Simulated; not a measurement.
Variants of one calculation on SnO₂ (P1, 6 atoms in the cell)

```
CELL_PARAMETERS angstrom
      4.76482     0.00000     0.00000
      0.00000     4.76482     0.00000
      0.00000     0.00000     3.20750
ATOMIC_POSITIONS crystal
  Sn 0.49744 0.51793 0.49883
  Sn 0.98017 0.99770 0.99525
  O  0.21360 0.80517 0.51179
  O  0.81672 0.18370 0.48515
  O  0.68703 0.68424 0.01712
  O  0.30505 0.31126 0.99186
```

Base run A: the program with PBE0, default PAW files made with PBE, self-consistent single point.

Its settings: basis.ecutwfc = 420 eV; kpoints.mp_grid.grid = 3 3 4; hamiltonian.xc = pbe0; hamiltonian.pseudopotentials = {kind: paw} (the program's default PAW files); scf.occupations.method = fixed.

The starting cell comes from a database of computed structures (which also holds hypothetical and non-ambient phases and stackings), without a prior relaxation at this level. Its atoms were displaced at random from the sites of space group no. 136. In the base run, forces exceed 1 eV/Å. The program's pressure includes its estimate of the finite-basis (Pulay) stress.

ΔF is the free energy per atom less that of run A. A dash stands where there is no value to compare (another energy zero or no entropy term, no result, no spin, no clean gap, or a mesh too coarse for one). Absolute energies have different zeros for different potentials, functionals, Hubbard and dispersion terms and are not compared across them.

Run A gave: pressure (GPa) 1.50; largest force (eV/Å) 3.323; gap on the mesh (eV) 3.366; k-points 19.

Runs:
- B: hamiltonian.xc: pbe0 → pbesol [PBEsol]
- C: hamiltonian.xc: pbe0 → hse06 [HSE06]
- D: kpoints.mp_grid.grid: 3 3 4 → 3 3 5
- E: kpoints.mp_grid.grid: 3 3 4 → 4 4 6
- F: scf.convergence.dr2_threshold: default (1e-07 eV) → 1e-10 eV
- G: scf.mixing.preconditioner: default (the program chose none) → kerker; scf.mixing.q_tf: default → 0.5
- H: scf.mixing.algorithm: default (the program chose MSR1) → anderson; scf.mixing.beta: default → 1
- I: scf.mixing.algorithm: default (the program chose MSR1) → msr1; scf.mixing.ndim: default → 12

Task: What does run D change against A?

Result: The free energy drops by 1.1 meV/atom, the pressure hardly changes (1.50 to 1.51 GPa), the largest force moves little (3.323 to 3.324 eV/Å) and the gap on the mesh moves little (3.366 to 3.362 eV).

Task: What does run E change against A?

Result: The free energy falls by 1.6 meV/atom, the pressure moves little (1.50 to 1.53 GPa), the largest force moves little (3.323 to 3.324 eV/Å) and the gap on the mesh goes from 3.366 to 3.350 eV.

Task: What does run C change against A?

Result: The pressure goes from 1.50 to 1.62 GPa, the largest force hardly changes (3.323 to 3.318 eV/Å) and the gap on the mesh goes from 3.366 to 2.642 eV.

```csv
run,ΔF (meV/atom),pressure (GPa),largest force (eV/Å),gap on the mesh (eV),k-points
A,0.00,1.50,3.323,3.366,19
B,–,4.41,3.261,0.845,19
C,–,1.62,3.318,2.642,19
D,-1.08,1.51,3.324,3.362,23
E,-1.60,1.53,3.324,3.350,52
F,0.00,1.50,3.323,3.366,19
G,0.00,1.50,3.323,3.366,19
H,0.00,1.50,3.323,3.366,19
I,0.00,1.50,3.323,3.366,19
```

Keys are those of the program.
